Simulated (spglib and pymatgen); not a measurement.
Eu2PI structure problem

```
CELL_PARAMETERS angstrom
      2.20513     1.27313     7.63670
     -2.20513     1.27313     7.63670
      0.00000    -2.54626     7.63670
ATOMIC_POSITIONS crystal
  Eu 0.76731 0.76731 0.76731
  Eu 0.23269 0.23269 0.23269
  P  0.50000 0.50000 0.50000
  I  0.00000 0.00000 0.00000
```

Question: Compute the reciprocal basis b1, b2, b3 (a_i·b_j = 2π δ_ij).

Answer: rows in 1/Å:
```
 1.4247   0.8225   0.2743
-1.4247   0.8225   0.2743
 0.0000  -1.6451   0.2743
```

Zone volume 1.928 Å⁻³.

Question: Reduce the Γ-centred 9×9×9 Monkhorst–Pack mesh by symmetry and time reversal: how many points are left?

Answer: 85 of 729.

Question: Which high-symmetry points and path would a band plot use?

Answer: This is not unique; one that fits is the path of Hinuma et al. (seekpath, lattice type hR1): Γ–T, T–H_2, H_0–L, L–Γ, Γ–S_0, S_2–F, F–Γ.

| point | k1 | k2 | k3 |
|---|---|---|---|
| Γ | 0.0000 | 0.0000 | 0.0000 |
| T | 0.5000 | 0.5000 | 0.5000 |
| H_2 | 0.8148 | 0.1852 | 0.5000 |
| H_0 | 0.5000 | -0.1852 | 0.1852 |
| L | 0.5000 | 0.0000 | 0.0000 |
| S_0 | 0.3426 | -0.3426 | 0.0000 |
| S_2 | 0.6574 | 0.0000 | 0.3426 |
| F | 0.5000 | 0.0000 | 0.5000 |

Coordinates from mp-569689 of the Materials Project (computed, not measured). Analysis: spglib and pymatgen, 0.01 Å.
